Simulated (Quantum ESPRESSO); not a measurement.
K₂NaBiCl₆, space group Fm-3m (No. 225):

```
BiK2NaCl6
1.0
    0.00000     5.44878     5.44878
    5.44878     0.00000     5.44878
    5.44878     5.44878     0.00000
K Na Bi Cl
2 1 1 6
Direct
  0.75000   0.75000   0.75000
  0.25000   0.25000   0.25000
  0.50000   0.50000   0.50000
  0.00000   0.00000   0.00000
  0.75151   0.24849   0.24849
  0.24849   0.75151   0.75151
  0.24849   0.75151   0.24849
  0.75151   0.24849   0.75151
  0.24849   0.24849   0.75151
  0.75151   0.75151   0.24849
```
The geometry is a computed Materials Project entry, not a measured one. It is K2NaBiCl6 in Fm-3m; whether this form has been observed was not checked. Stability against distortions was not tested.

| site | Wyckoff letter | site symmetry |
|---|---|---|
| K | c | -43m |
| Na | b | m-3m |
| Bi | a | m-3m |
| Cl | e | 4mm |

Cores are frozen. Against all-electron runs on small test molecules, this scheme's |Vzz| missed by −3 to −9 % on Cl.

**Question.** Where does symmetry force the field gradient to vanish or to be axial, and what does PBE PAW (JTH datasets; density from pw.x of a modified build of Quantum ESPRESSO, gradients reconstructed from it by a script) give?

**Answer.** 
```csv
site,by symmetry,Vzz (a.u.),η_Q
K,vanishes (cubic site),0,–
Na,vanishes (cubic site),0,–
Bi,vanishes (cubic site),0,–
Cl,"axial, η = 0 (an axis of order 3 or more)",0.925,0.00
```
